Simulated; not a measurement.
# Gaps and decay in KF/AgCl stacks, part 4 of 4

Aim: gap, minibands and decay constants of KF/AgCl superlattices of several periods. The crystals are KF rock salt(001) and AgCl rock salt(001), on a common net of side 3.833 Å (+0.0 % and -3.4 % against typed lattice constants near PBE's). Layer spacings come from each crystal relaxed along the normal on that net, and the joins take the mean spacing. The stacks are then relaxed. The first steps treat the bulk crystals alone. r2SCAN has lattice constants of its own, so the true strain differs.

r2SCAN DFT, plane waves, PAW files (the session's first sound run).

So far, gap on path (eV): step 3 (band edges, strain 0.0001, crystal KF rock salt(001)) 6.71; step 5 (band edges, strain -0.0337, crystal AgCl rock salt(001)) 1.32; step 7 (band edges of the superlattice, atomic layers of each crystal 4×4, k-mesh 6×6×2) 1.54.

## Step 10: Band edges of the superlattice, atomic layers of each crystal 1×2, k-mesh 6×6×4

Another period, with its own band edges.

input.yaml reads:

```yaml
crystal:
  lattice:
    - [3.833, 0.0, 0.0]
    - [0.0, 3.833, 0.0]
    - [1.9165, 1.9165, 8.3387444304]
  atoms:
    - { symbol: F, position: [0.0, 0.0, 0.0] }
    - { symbol: K, position: [0.5, 0.5, 0.0] }
    - { symbol: Cl, position: [0.3252264584, 0.3252264584, 0.3495468289] }
    - { symbol: Ag, position: [-0.1549113593, -0.1549113593, 0.3098224773] }
    - { symbol: Cl, position: [-0.3252264584, -0.3252264584, 0.6504531711] }
    - { symbol: Ag, position: [0.1549113593, 0.1549113593, 0.6901775227] }
kpoints:
  mp_grid: { grid: [6, 6, 4] }
  band_path: { path: [VBM, CBM], npoints: 24 }
scf:
  occupations: { method: fixed }
  max_iter: 120
hamiltonian:
  xc: r2scan
output:
  eigenvalues: true
  write_potential: true
  write_density: true
  volumetric_format: npy
```

Run with:

```
$ dft run input.yaml --threads 4 --pin off --max-ram 10240MiB --backend cpu --events-out ev --progress --plain --runs-dir out
```

Numbers of over 12 decimals in the logs are rounded to 6 here.

Log:

```text
Warning: the atoms were moved onto the symmetric positions of the space group found under crystal.symmetry.tolerance 1.0e-5 (fractional; no operation is sought that the atoms, as they stand in a round, miss by more than twice it, and no atom is moved by as much as it), and the run uses the moved positions. Before a round's move an operation carried an atom to 1.38e-6 Å from where it should land, the largest such dist [...]
[...]
Crystal: 6 atoms, lattice volume = 122.512 Å³
Basis set: ecut = 500 eV, 3059 PW (Γ), exchange–correlation on 120×120×256 points (64 copies of the dense FFT grid, shifted against one another)
Bands: 41, of which v1, the nominal top of the filled ones, is band 34 counted from 1 (33 counted from 0)
Symmetry: 4 space group operations
k-points: 47 of 144
[...]
SCF iter   1: F=—  HF=-19732.329747 eV  |F-HF|=—  |Δ(HF+E_count)|=         —  Δρ=8.33e-3  dr2=6.94e-2  dr2_τ=3.67e-2  ethr=1.77e-3  ⟨swp⟩=5.0  Hψ=6159  notcnv=0  defer=235
[...]
SCF iter   7: F=-19732.357085 eV  HF=-19732.357085 eV  |F-HF|=2.44e-10  |Δ(HF+E_count)|=   6.38e-7  Δρ=7.08e-6  dr2=8.22e-8  dr2_τ=6.78e-9  ethr=1.47e-10  ⟨swp⟩=8.6  Hψ=8368  notcnv=0
SCF 1 converged in 7 iterations: F = -19732.357085 eV  dr2 = 8.22e-8
[...]
SCF converged after 7 iterations
Free energy (F): -19732.357085 eV
[...]
Internal energy: -19732.357085 eV  (E = F + TS)
E sigma→0 (E₀):  -19732.357085 eV
Fermi energy:    6.656016 eV
[...]
--- Band table (eV; the first three rows and the last of 47) ---
  k-point 0: bands = [... 30 lower, 4.6325, 4.6325, 4.9176, 5.0454, 8.3604, 10.1261, 13.2455, 13.6254, ... 3 higher]
  k-point 1: bands = [... 30 lower, 4.7365, 4.7365, 4.7774, 5.3013, 8.6603, 9.8968, 12.7268, 13.6155, ... 3 higher]
  k-point 2: bands = [... 30 lower, 4.6958, 4.7797, 4.7797, 5.4365, 9.2461, 9.4071, 12.3076, 13.6059, ... 3 higher]
  k-point 46: bands = [... 30 lower, 4.6594, 4.8014, 5.0008, 5.2605, 9.9632, 10.5139, 13.4600, 13.5047, ... 3 higher]
```

Elapsed: 28 s, on 4 threads of Arm Neoverse V2, shared host; peak memory 0.77 GiB.

Numbers from this step:

```yaml
gap_on_the_k_mesh: 1.704 eV
gap_on_path: 1.701 eV, by band count; negative where bands overlap
edge_places_on_path: 0, 0.7940 1/A along the path
```

Electronic bands along the path, in eV, zero at the Fermi level (highest filled level under fixed occupations); v1 is the highest filled band, c1 the lowest empty one:

| point | v4 | v3 | v2 | v1 | c1 | c2 | c3 | c4 |
| --- | --- | --- | --- | --- | --- | --- | --- | --- |
| VBM | -1.05 | -0.64 | -0.01 | 0.00 | 4.89 | 5.09 | 5.58 | 6.09 |
| halfway | -1.24 | -1.10 | -1.00 | -0.87 | 3.15 | 4.27 | 6.58 | 7.10 |
| CBM | -2.02 | -2.02 | -1.74 | -1.61 | 1.70 | 3.47 | 6.59 | 6.97 |

The searched edges give 1.70 eV, against 1.70 eV on the mesh.

## Step 11: Minibands and complex bands along the stacking, atomic layers of each crystal 1×2, k-mesh 6×6×4

This step: r2SCAN DFT, plane waves, PAW files; complex bands by layer matching along the plane's normal.

The whole cell is now the period, so open channels are minibands and Im kz is the decay through the stack.

Changes to input.yaml since step 10:

```diff
@@ -14,3 +14,2 @@
   mp_grid: { grid: [6, 6, 4] }
-  band_path: { path: [VBM, CBM], npoints: 24 }
 scf:
@@ -22,4 +21,6 @@
   eigenvalues: true
-  write_potential: true
-  write_density: true
-  volumetric_format: npy
+  transmission:
+    leads: [[0, 0]]
+    kpoints: [[0.0, 0.0], [0.0, 0.4844]]
+    e_range: [-1.5, 3.2]
+    de: 0.07
```

Log:

```text
[...]
Crystal: 6 atoms, lattice volume = 122.512 Å³
Basis set: ecut = 500 eV, 3059 PW (Γ), exchange–correlation on 120×120×256 points (64 copies of the dense FFT grid, shifted against one another)
Bands: 41, of which v1, the nominal top of the filled ones, is band 34 counted from 1 (33 counted from 0)
Symmetry: 4 space group operations
k-points: 47 of 144
[...]
SCF iter   1: F=—  HF=-19732.329747 eV  |F-HF|=—  |Δ(HF+E_count)|=         —  Δρ=8.33e-3  dr2=6.94e-2  dr2_τ=3.67e-2  ethr=1.77e-3  ⟨swp⟩=5.0  Hψ=6159  notcnv=0  defer=235
[...]
SCF iter   7: F=-19732.357085 eV  HF=-19732.357085 eV  |F-HF|=2.44e-10  |Δ(HF+E_count)|=   6.38e-7  Δρ=7.08e-6  dr2=8.22e-8  dr2_τ=6.78e-9  ethr=1.47e-10  ⟨swp⟩=8.6  Hψ=8368  notcnv=0
SCF 1 converged in 7 iterations: F = -19732.357085 eV  dr2 = 8.22e-8
[...]
transmission: 12 of 24 steps passed
transmission: 24 of 24 steps passed
SCF converged after 7 iterations
Free energy (F): -19732.357085 eV
[...]
Internal energy: -19732.357085 eV  (E = F + TS)
E sigma→0 (E₀):  -19732.357085 eV
Fermi energy:    6.656016 eV
[...]
--- Band table (eV; the first three rows and the last of 47) ---
  k-point 0: bands = [... 30 lower, 4.6325, 4.6325, 4.9176, 5.0454, 8.3604, 10.1261, 13.2455, 13.6254, ... 3 higher]
  k-point 1: bands = [... 30 lower, 4.7365, 4.7365, 4.7774, 5.3013, 8.6603, 9.8968, 12.7268, 13.6155, ... 3 higher]
  k-point 2: bands = [... 30 lower, 4.6958, 4.7797, 4.7797, 5.4365, 9.2461, 9.4071, 12.3076, 13.6059, ... 3 higher]
  k-point 46: bands = [... 30 lower, 4.6594, 4.8014, 5.0008, 5.2605, 9.9632, 10.5139, 13.4600, 13.5047, ... 3 higher]
--- Transmission ---
  basis      : 145 plane waves across, 12 finite elements along
  points     : 2, as listed
[...]
channels       : 0.000000e0 a spin
[...]
slowest decay  : 0.2825 /Å at (0.0000, 0.0000)
```

It took 13 s on 4 threads; peak memory 0.89 GiB.

Numbers from this step:

```
decay constant at the filling level, zone centre          : 0.2825 Å⁻¹
decay constant at the filling level, slowest listed point : 0.2825 Å⁻¹
```

Lower lead, k parallel (0, 0); values up to 1.5 1/Å, a degenerate pair printed once or twice; energies at which all values exceed this have no row. Table of Im kz of the slowest decaying states by energy, zero at the highest filled level on the SCF mesh:

| energy (eV) | decay 1 (Å⁻¹) | decay 2 (Å⁻¹) | decay 3 (Å⁻¹) | decay 4 (Å⁻¹) |
| --- | --- | --- | --- | --- |
| -1.50 | 0.345 | 0.467 | 0.761 | 1.08 |
| -1.29 | 0.409 | 0.549 | 0.793 | 1.03 |
| -1.15 | 0.133 | 0.444 | 0.589 | 0.811 |
| -0.94 | 0.271 | 0.490 | 0.637 | 0.835 |
| -0.73 | 0.377 | 0.530 | 0.675 | 0.839 |
| -0.59 | 0.452 | 0.549 | 0.696 | 0.771 |
| -0.38 | 0.536 | 0.582 | 0.682 | 0.723 |
| -0.17 | 0.465 | 0.660 | 0.692 | 0.745 |
| -0.03 | 0.429 | 0.675 | 0.719 | 0.758 |
| 0.18 | 0.388 | 0.671 | 0.765 | 0.775 |
| 0.39 | 0.355 | 0.652 | 0.789 | 0.812 |
| 0.53 | 0.335 | 0.636 | 0.797 | 0.840 |
| 0.74 | 0.304 | 0.613 | 0.807 | 0.877 |
| 0.95 | 0.271 | 0.590 | 0.816 | 0.907 |
| 1.16 | 0.233 | 0.568 | 0.824 | 0.931 |
| 1.30 | 0.203 | 0.554 | 0.828 | 0.945 |
| 1.51 | 0.143 | 0.534 | 0.833 | 0.949 |
| 1.72 | 0.513 | 0.837 | 0.951 | 0.977 |
| 1.86 | 0.499 | 0.839 | 0.952 | 0.985 |
| 2.07 | 0.478 | 0.841 | 0.953 | 0.995 |
| 2.28 | 0.456 | 0.843 | 0.953 | 1.00 |
| 2.42 | 0.440 | 0.843 | 0.952 | 1.01 |
| 2.63 | 0.0193 | 0.417 | 0.843 | 0.951 |
| 2.84 | 0.392 | 0.842 | 0.949 | 1.02 |
| 2.98 | 0.376 | 0.841 | 0.948 | 1.02 |
| 3.19 | 0.352 | 0.839 | 0.945 | 1.02 |

Lower lead, k parallel (0, 0.4844); values up to 1.5 1/Å, a degenerate pair printed once or twice; energies at which all values exceed this have no row. Table of Im kz of the slowest decaying states by energy, zero at the highest filled level on the SCF mesh:

```csv
energy (eV),decay 1 (Å⁻¹),decay 2 (Å⁻¹),decay 3 (Å⁻¹),decay 4 (Å⁻¹)
-1.430,0.209,0.215,0.634,0.646
-1.220,0.159,0.159,0.680,0.688
-1.010,0.710,0.717,0.867,0.948
-0.800,0.101,0.733,0.738,0.955
-0.590,0.0618,0.115,0.750,0.754
-0.380,0.205,0.225,0.764,0.767
-0.170,0.264,0.28,0.681,0.743
-0.030,0.292,0.307,0.388,0.515
0.180,0.326,0.339,0.665,0.681
0.390,0.352,0.365,0.735,0.752
0.600,0.374,0.386,0.770,0.786
0.810,0.392,0.405,0.792,0.801
1.020,0.408,0.420,0.803,0.804
1.230,0.421,0.434,0.804,0.805
1.370,0.429,0.442,0.804,0.805
1.580,0.439,0.453,0.805,0.805
1.790,0.447,0.462,0.804,0.804
2.000,0.455,0.471,0.803,0.803
2.210,0.461,0.478,0.802,0.803
2.420,0.465,0.484,0.801,0.802
2.630,0.468,0.489,0.800,0.803
2.770,0.469,0.492,0.8,0.804
2.980,0.470,0.496,0.802,0.809
```

At the listed wavevectors the last open channel is at -0.66 eV and the next at +1.72 eV on the grid, wider than the gap, since narrow bands can fall between grid energies. At +0.88 eV, the grid energy nearest the filling level (the middle of the gap on the SCF mesh), the slowest state at the listed wavevectors decays with κ = 0.282 Å⁻¹, its amplitude falling by e over 3.5 Å.

## Step 12: Relaxation, stack KF 3 / AgCl 3, atomic layers of each crystal 3×3

This step: r2SCAN DFT, plane waves, PAW files.

System of this step: KF (3) / AgCl (3). The cell holds 12 atoms: 3 F, 3 K, 3 Cl and 3 Ag. Cell: a = 3.833 Å, b = 3.833 Å, c = 16.469 Å, α = 90.0°, β = 90.0°, γ = 90.0°. Regions: 0: KF, 6 atoms (3 F and 3 K); 1: AgCl, 6 atoms (3 Cl and 3 Ag). The structure's axis is c.

The stack is relaxed at a fixed cell, since the spacings at the joins were only estimated. The total length stays as laid.

input.yaml reads:

```yaml
crystal:
  lattice:
    - [3.833, 0.0, 0.0]
    - [0.0, 3.833, 0.0]
    - [0.0, 0.0, 16.4687084816]
  atoms:
    - { symbol: F, position: [0.0, 0.0, 0.0] }
    - { symbol: K, position: [0.5, 0.5, 0.0] }
    - { symbol: F, position: [0.5, 0.5, 0.1603279674] }
    - { symbol: K, position: [0.0, 0.0, 0.1603279674] }
    - { symbol: F, position: [0.0, 0.0, 0.3206559349] }
    - { symbol: K, position: [0.5, 0.5, 0.3206559349] }
    - { symbol: Cl, position: [0.5, 0.5, 0.4873226016] }
    - { symbol: Ag, position: [0.0, 0.0, 0.4873226016] }
    - { symbol: Cl, position: [0.0, 0.0, 0.6603279674] }
    - { symbol: Ag, position: [0.5, 0.5, 0.6603279674] }
    - { symbol: Cl, position: [0.5, 0.5, 0.8333333333] }
    - { symbol: Ag, position: [0.0, 0.0, 0.8333333333] }
kpoints:
  mp_grid: { grid: [6, 6, 2] }
scf:
  occupations: { method: fixed }
  max_iter: 120
hamiltonian:
  xc: r2scan
output:
  eigenvalues: false
  forces: true
relax:
  f_tol: 0.02
  max_steps: 40
```

Log:

```text
[...]
Crystal: 12 atoms, lattice volume = 241.956 Å³
Basis set: ecut = 500 eV, 6069 PW (Γ), exchange–correlation on 120×120×500 points (64 copies of the dense FFT grid, shifted against one another)
Bands: 76, of which v1, the nominal top of the filled ones, is band 63 counted from 1 (62 counted from 0)
Symmetry: 16 space group operations
[...]
k-points: 20 of 72
[...]
- { symbol: K, position: [0, 0, 0.160328] }
    - { symbol: F, position: [0, 0, 0.320262] }
    - { symbol: K, position: [0.500000, 0.500000, 0.315879] }
    - { symbol: Cl, position: [0.500000, 0.500000, 0.494053] }
    - { symbol: Ag, position: [0, 0, 0.483402] }
    - { symbol: Cl, position: [0, 0, 0.660328] }
    - { symbol: Ag, position: [0.500000, 0.500000, 0.660328] }
    - { symbol: Cl, position: [0.500000, 0.500000, 0.826603] }
    - { symbol: Ag, position: [0, 0, 0.837254] }
[...]
[key lines of the parts left out:]
SCF converged after 2 iterations
Free energy (F): -33131.449986 eV
Fermi energy:    6.369456 eV
```

It took 36 s on 4 threads; peak memory 1.3 GiB.

Step by step:

```
step  energy less that of the first step (eV)  largest force component (eV/Å)
   1                                   0.0000                          0.8826
   2                                  -0.0023                          0.9703
   3                                  -0.1638                          0.1020
   4                                  -0.1671                          0.0319
   5                                  -0.1673                          0.0160
```

Forces are held to the 16 operations that the run works with; a distortion that breaks them can't arise in this run.

The atoms that moved most (Å):

```csv
atom,dx,dy,dz,length
Cl11,0.000,0.000,-0.111,0.111
Cl7,0.000,0.000,0.111,0.111
K6,0.000,0.000,-0.079,0.079
K2,0.000,0.000,0.079,0.079
Ag8,0.000,0.000,-0.065,0.065
Ag12,0.000,0.000,0.065,0.065
F5,0.000,0.000,-0.006,0.006
F1,0.000,0.000,0.006,0.006
```

The largest force component on a free atom ends at 0.016 eV/Å.

## Step 13: Band edges of the superlattice, atomic layers of each crystal 3×3, k-mesh 6×6×2

Another period, with its own band edges.

input.yaml reads:

```yaml
crystal:
  lattice:
    - [3.833, 0.0, 0.0]
    - [0.0, 3.833, 0.0]
    - [0.0, 0.0, 16.4687084816]
  atoms:
    - { symbol: F, position: [0.0, 0.0, 0.0003940858] }
    - { symbol: K, position: [0.5, 0.5, 0.0047767936] }
    - { symbol: F, position: [0.5, 0.5, 0.1603279674] }
    - { symbol: K, position: [0.0, 0.0, 0.1603279674] }
    - { symbol: F, position: [0.0, 0.0, 0.320261849] }
    - { symbol: K, position: [0.5, 0.5, 0.3158791412] }
    - { symbol: Cl, position: [0.5, 0.5, 0.4940534077] }
    - { symbol: Ag, position: [0.0, 0.0, 0.483401502] }
    - { symbol: Cl, position: [0.0, 0.0, 0.6603279674] }
    - { symbol: Ag, position: [0.5, 0.5, 0.6603279674] }
    - { symbol: Cl, position: [0.5, 0.5, 0.8266025272] }
    - { symbol: Ag, position: [0.0, 0.0, 0.8372544328] }
kpoints:
  mp_grid: { grid: [6, 6, 2] }
  band_path: { path: [VBM, CBM], npoints: 24 }
scf:
  occupations: { method: fixed }
  max_iter: 120
hamiltonian:
  xc: r2scan
output:
  eigenvalues: true
  write_potential: true
  write_density: true
  volumetric_format: npy
```

Log:

```text
[...]
Crystal: 12 atoms, lattice volume = 241.956 Å³
Basis set: ecut = 500 eV, 6069 PW (Γ), exchange–correlation on 120×120×500 points (64 copies of the dense FFT grid, shifted against one another)
Bands: 76, of which v1, the nominal top of the filled ones, is band 63 counted from 1 (62 counted from 0)
Symmetry: 16 space group operations
[...]
k-points: 20 of 72
[...]
--- Band table (eV; the first three rows and the last of 20) ---
  k-point 0: bands = [... 59 lower, 4.0959, 4.0959, 4.3373, 4.5991, 7.7943, 8.6650, 9.5498, 10.4784, ... 9 higher]
  k-point 1: bands = [... 59 lower, 4.0959, 4.0959, 4.3198, 4.6067, 7.8382, 8.5865, 9.5526, 10.6133, ... 9 higher]
  k-point 2: bands = [... 59 lower, 4.4996, 4.7714, 4.8191, 5.0336, 8.5637, 9.1881, 10.0963, 10.9126, ... 9 higher]
  k-point 19: bands = [... 59 lower, 4.1792, 4.2663, 4.3787, 4.6732, 8.9469, 9.6186, 9.9917, 12.2004, ... 9 higher]
[key lines of the parts left out:]
SCF converged after 9 iterations
Free energy (F): -33131.449986 eV
Fermi energy:    6.369407 eV
```

Wall time 63 s (4 threads); peak memory 1.3 GiB; 4.1 min of CPU time.

Electronic bands along the path, in eV, zero at the Fermi level (highest filled level under fixed occupations); v1 is the highest filled band, c1 the lowest empty one:

```csv
point,v4,v3,v2,v1,c1,c2,c3,c4
VBM,-0.78,-0.48,-0.42,0.00,4.58,4.75,4.97,5.27
halfway,-1.37,-1.36,-1.10,-0.98,2.95,3.32,4.23,5.04
CBM,-2.27,-2.27,-2.03,-1.77,1.42,2.30,3.18,4.11
```

The searched edges give 1.42 eV, as on the mesh.

For the gap on path, step 7 gave 1.54 eV; this run, with 12 atoms and atomic layers of each crystal 3×3, gives 1.42 eV.

## Step 14: Minibands and complex bands along the stacking, atomic layers of each crystal 3×3

This step: r2SCAN DFT, plane waves, PAW files; complex bands by layer matching along the plane's normal.

The whole cell is now the period, so open channels are minibands and Im kz is the decay through the stack.

Changes to input.yaml since step 13:

```diff
@@ -20,3 +20,2 @@
   mp_grid: { grid: [6, 6, 2] }
-  band_path: { path: [VBM, CBM], npoints: 24 }
 scf:
@@ -28,4 +27,6 @@
   eigenvalues: true
-  write_potential: true
-  write_density: true
-  volumetric_format: npy
+  transmission:
+    leads: [[0, 0]]
+    kpoints: [[0.0, 0.0], [0.0, -0.5]]
+    e_range: [-1.5, 2.92]
+    de: 0.06
```

Log:

```text
[...]
Crystal: 12 atoms, lattice volume = 241.956 Å³
Basis set: ecut = 500 eV, 6069 PW (Γ), exchange–correlation on 120×120×500 points (64 copies of the dense FFT grid, shifted against one another)
Bands: 76, of which v1, the nominal top of the filled ones, is band 63 counted from 1 (62 counted from 0)
Symmetry: 16 space group operations
[...]
k-points: 20 of 72
[...]
k-point 2: bands = [... 59 lower, 4.4996, 4.7714, 4.8191, 5.0336, 8.5637, 9.1881, 10.0963, 10.9126, ... 9 higher]
  k-point 19: bands = [... 59 lower, 4.1792, 4.2663, 4.3787, 4.6732, 8.9469, 9.6186, 9.9917, 12.2004, ... 9 higher]
--- Transmission ---
  basis      : 145 plane waves across, 23 finite elements along
  points     : 2, as listed
[...]
channels       : 0.000000e0 a spin
[...]
slowest decay  : 0.3118 /Å at (0.0000, 0.0000)
[key lines of the parts left out:]
SCF converged after 9 iterations
Free energy (F): -33131.449986 eV
Fermi energy:    6.369407 eV
```

Wall time 24 s (4 threads); peak memory 1.3 GiB.

At the listed wavevectors the last open channel is at -0.78 eV and the next at +1.44 eV on the grid, wider than the gap, since narrow bands can fall between grid energies. At +0.72 eV, the grid energy nearest the filling level (the middle of the gap on the SCF mesh), the slowest state at the listed wavevectors decays with κ = 0.312 Å⁻¹, its amplitude falling by e over 3.2 Å.

## Step 15: A check of the settings

This step: r2SCAN DFT, plane waves, PAW files; complex bands by layer matching along the plane's normal; changed: accuracy = "yes please".

This run repeats an earlier one, its twin (the minibands run), with one setting changed (accuracy; files written aside). The setting was drawn as a possible misstep, on purpose.

Changes to input.yaml since step 14:

```diff
@@ -32 +32,2 @@
     de: 0.06
+accuracy: "yes please"
```

Log:

```text
Error: YAML parse error: error: line 33 column 1: unknown variant `yes please`, expected one of low, medium, high
  --> <input>:33:1
   |
31 |     e_range: [-1.5, 2.92]
32 |     de: 0.06
33 | accuracy: "yes please"
   | ^ unknown variant `yes please`, expected one of low, medium, high
```

The job ended after 0.02 s (4 threads; peak memory 0.022 GiB).

The run ended with an error.

The program's message: “Error: YAML parse error: error: line 33 column 1: unknown variant `yes please`, expected one of low, medium, high”

The change that led to it: accuracy = "yes please".

## Step 16: What came out

```yaml
gap_4_4_layers: 1.54 eV
gap_1_2_layers: 1.70 eV
gap_3_3_layers: 1.42 eV
least_decay_at_plus_0p78_ev_listed_points_4_4_layers: 0.328 Å⁻¹
least_decay_at_plus_0p88_ev_listed_points_1_2_layers: 0.282 Å⁻¹
least_decay_at_plus_0p72_ev_listed_points_3_3_layers: 0.312 Å⁻¹
```

The gap is smallest for 3+3 layers and largest for 1+2, a spread of 0.28 eV (1.42 to 1.70 eV). Both layers differ between these two. r2SCAN still narrows gaps, if less than LDA and GGA do.

[Logs are printed without paths, hosts, clocks, repeated set-up lines and the standing remarks that a program may print on its own settings, such as how far it seeks lower states.]

[Hosts, paths, dates, database ids (printed as entryN), source tags and the programs' standing remarks are cut or masked in the printed files.]
